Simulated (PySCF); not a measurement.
Gas-phase reaction: H2BNH2 + N2 + 3 Cl2 + 2 BH → 3 BCl2NH2

Computed with PySCF and rigid-rotor harmonic-oscillator thermochemistry at 1 bar. † marks an energy on the PBE0/def2-TZVP geometry and frequencies. All species are closed-shell singlets. H2BNH2, BCl2NH2: computed as isolated molecules; such fragments, hydroxides, amides, oligomers or adducts are transient or little studied in the gas.

```tsv
level	ΔH°(298 K), kJ
BLYP/def2-TZVP†	(withheld)
PBE/def2-TZVP†	-2079
PBE0/def2-QZVP†	-2129
PBE0/def2-SVP†	-2278
r2SCAN/def2-TZVP†	(withheld)
```

Question: Complete the blanks.

Answer: 
- BLYP/def2-TZVP†, ΔH°(298 K), kJ: -1932
- r2SCAN/def2-TZVP†, ΔH°(298 K), kJ: -2170
